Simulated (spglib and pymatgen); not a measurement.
## Yb4Bi3 in I-43d

```cif
data_Bi12Yb16
_chemical_formula_sum 'Yb16 Bi12'
_space_group_name_H-M_alt 'I-43d'
_space_group_IT_number 220
_space_group_name_Hall 'I -4bd 2c 3'
_cell_length_a 9.64180
_cell_length_b 9.64180
_cell_length_c 9.64180
_cell_angle_alpha 90.000
_cell_angle_beta 90.000
_cell_angle_gamma 90.000
loop_
_atom_site_label
_atom_site_type_symbol
_atom_site_symmetry_multiplicity
_atom_site_Wyckoff_symbol
_atom_site_fract_x
_atom_site_fract_y
_atom_site_fract_z
_atom_site_occupancy
Yb1 Yb 16 c 0.17541 0.17541 0.17541 1
Bi1 Bi 12 b 0.12500 0.50000 0.25000 1
```

### Question
Decompose the zone-centre vibrations into irreducible representations and say which are IR or Raman active.

### Answer
Point group -43m, 14 atoms in the primitive cell, 42 modes. Γ = A1 + 2A2 + 3E + 5T1 + 6T2. Acoustic: T2. IR active: 5T2. Raman active: A1 + 3E + 5T2. Silent: 2A2 + 5T1. (Labels as in phonopy's character tables, standard setting.)

Structure: Materials Project mp-23310, relaxed with DFT. Worked out with spglib and pymatgen to 0.01 Å.
